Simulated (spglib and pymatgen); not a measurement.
Space group Immm (No. 71); a = 4.0900 Å, b = 5.6644 Å, c = 8.7638 Å, α = 90.00°, β = 90.00°, γ = 90.00°

```tsv
atom	site	symmetry	x	y	z
Y	4j	mm2	0.0000	0.5000	0.2103
Al	2a	mmm	0.0000	0.0000	0.0000
Si	4h	m2m	0.0000	0.2104	0.5000
```

Q: List the spots of the zero-order Laue zone for the beam along [111].

A: one of each Friedel pair, out to 0.81 1/Å (kinematic intensities, thin crystal, no double diffraction; above 0.5 % of the strongest):

```
hkl      g (1/Å)  d (Å)  I (%)
-------  -------  -----  -----
0 1 -1     0.210  4.757    2.8
1 -1 0     0.302  3.316     39
1 1 -2     0.378  2.644    100
0 2 -2     0.420  2.379     65
1 -2 1     0.444  2.250     40
2 -1 -1    0.532  1.879    0.8
2 0 -2     0.540  1.853    1.2
2 -2 0     0.603  1.658     16
2 1 -3     0.622  1.607     14
1 -3 2     0.626  1.596     14
0 3 -3     0.631  1.586     33
2 -3 1     0.730  1.370    1.0
1 3 -4     0.741  1.350    6.5
2 2 -4     0.756  1.322    2.0
3 -1 -2    0.788  1.269     19
3 0 -3     0.809  1.235     11
```

Structure: Materials Project mp-10527, relaxed with DFT. By spglib and pymatgen, symprec 0.01 Å.
